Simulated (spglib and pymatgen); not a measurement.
## NdP$_{3}$H$_{6}$O$_{12}$: a form to analyse

This cell was written in a non-standard basis with a shifted origin.

```
NdP3H6O12
1.0
    6.79646     0.00000     0.00000
   -3.39823     5.88591     0.00000
    3.39823     5.88591     6.08912
H Nd O P
6 1 12 3
Direct
  0.01896   0.12842   0.20715
  0.34569   0.50191   0.45793
  0.39245   0.92440   0.45793
  0.76818   0.87764   0.45793
  0.59647   0.75269   0.20715
  0.64323   0.17518   0.20715
  0.96083   0.56004   0.33254
  0.98177   0.83019   0.04528
  0.97766   0.67359   0.83254
  0.55755   0.54321   0.83254
  0.49730   0.11362   0.04528
  0.40725   0.25567   0.61980
  0.92278   0.53910   0.61980
  0.26520   0.59809   0.04528
  0.84728   0.96332   0.83254
  0.38003   0.62454   0.33254
  0.69068   0.02357   0.61980
  0.60613   0.14084   0.33254
  0.89633   0.91474   0.33254
  0.57714   0.79040   0.83254
  0.07488   0.94373   0.83254
  0.73047   0.44599   0.83254
```

What is the symmetry of this crystal? Give space group, standard cell and sites.

Hexagonal, point group -6, Pearson symbol hP22; the primitive cell holds 22 atoms. Sites, in one of the equivalent choices of origin:

Space group P-6 (No. 174); a = 6.796 Å, b = 6.796 Å, c = 6.089 Å, α = 90.00°, β = 90.00°, γ = 120.00°

```
atom  site  symmetry       x       y       z
----  ----  --------  ------  ------  ------
Nd      1a      -6..  0.0000  0.0000  0.0000
H       6l         1  0.5102  0.0673  0.1254
P       3k       m..  0.2696  0.3860  0.5000
O       3k       m..  0.0967  0.4832  0.5000
O       6l         1  0.2492  0.2663  0.2873
O       3j       m..  0.4192  0.0645  0.0000
```

The structure is the DFT-relaxed one (GGA, GGA+U or r2SCAN) of Materials Project entry mp-1191473. Analysis: spglib and pymatgen, 0.01 Å.
